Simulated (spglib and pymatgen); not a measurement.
Sr2FeN2: triclinic, a = 6.5518 Å, b = 8.6672 Å, c = 8.8904 Å, α = 90.13°, β = 109.55°, γ = 102.26°.

Problem. Compute d for (-1 -1 2) and (2 1 -2) and their interplanar angle.

Solution. d(-1 -1 2) = 3.625 Å, d(2 1 -2) = 2.667 Å, angle between normals 156.0°; both lie in the zone [021].

Problem. Give the spacings of the planes (132) and (111) and the angle between them.

Solution. d(132) = 1.894 Å, d(111) = 3.517 Å, angle between normals 18.5°; both lie in the zone [1 1 -2].

Problem. Give the spacings of the planes (233) and (3 -2 3) and the angle between them.

Solution. d(233) = 1.385 Å, d(3 -2 3) = 1.429 Å, angle between normals 47.9°; both lie in the zone [15 3 -13].

Coordinates from mp-28771 of the Materials Project (computed, not measured). Worked out with spglib and pymatgen to 0.01 Å.
